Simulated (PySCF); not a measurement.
FSi, charge +1, multiplicity 1. Atoms are numbered in the order given.

```xyz
2

Si     0.0000     0.0000    -0.6036
F      0.0000     0.0000     0.9389
```
Charge +1, spin multiplicity 1.

Geometry optimised at B3LYP-D3(BJ)/def2-TZVPD.

These are PBE/def2-TZVPD in PySCF values and carry that method's errors.

The molecule is in vacuum.

Computed frontier levels, gap, dipole moment and polarisability:
```
Quantity                                                          Result
------------------------------------------------  ----------------------
highest occupied level                                         -16.58 eV
lowest empty level                                             -10.87 eV
orbital gap                                                      5.71 eV
dipole moment about the centre of nuclear charge                  3.23 D
mean static polarisability                          19.1 bohr³ (2.83 Å³)
polarisability, principal values                  18.7, 18.7, 20.0 bohr³
```
